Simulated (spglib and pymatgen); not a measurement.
A powder of YZnCuP₂ is trigonal.

Simulated powder pattern, Ag Kα, λ = 0.560885 Å (kinematic, ideal powder, no thermal factors, no anomalous dispersion; the 18 strongest lines at most, above 1 %, up to 2θ = 30°):

```tsv
2θ (°)	I/Imax (%)
10.61	100
13.63	75
14.80	14
16.30	66
17.56	22
19.49	19
21.31	21
21.94	10
22.09	26
24.05	8.5
25.51	16
25.74	1.5
26.57	9.5
26.95	19
27.45	4.8
28.43	12
29.19	9.0
29.82	4.9
```

Problem. Index the lines and give the lattice centring and cell parameters.

Solution. Centring P, a = 3.955 Å, b = 3.955 Å, c = 6.532 Å, α = 90.00°, β = 90.00°, γ = 120.00°. Lines: 10.61° (1 0 -1 1)+(0 1 -1 1), 13.63° (0 1 -1 2)+(1 0 -1 2), 14.80° (0003), 16.30° (1 1 -2 0), 17.56° (1 0 -1 3)+(0 1 -1 3), 19.49° (0 2 -2 1)+(2 0 -2 1), 21.31° (2 0 -2 2)+(0 2 -2 2), 21.94° (1 0 -1 4)+(0 1 -1 4), 22.09° (1 1 -2 3), 24.05° (0 2 -2 3)+(2 0 -2 3), 25.51° (2 1 -3 1)+(1 2 -3 1), 25.74° (1 1 -2 4), 26.57° (0 1 -1 5)+(1 0 -1 5), 26.95° (1 2 -3 2)+(2 1 -3 2), 27.45° (0 2 -2 4)+(2 0 -2 4), 28.43° (3 0 -3 0), 29.19° (2 1 -3 3)+(1 2 -3 3), 29.82° (1 1 -2 5). The structure behind the pattern has space group P3m1 (No. 156); the lines alone need not fix it.

Structure: Materials Project mp-1215705, relaxed with DFT. Worked out with spglib and pymatgen to 0.01 Å.
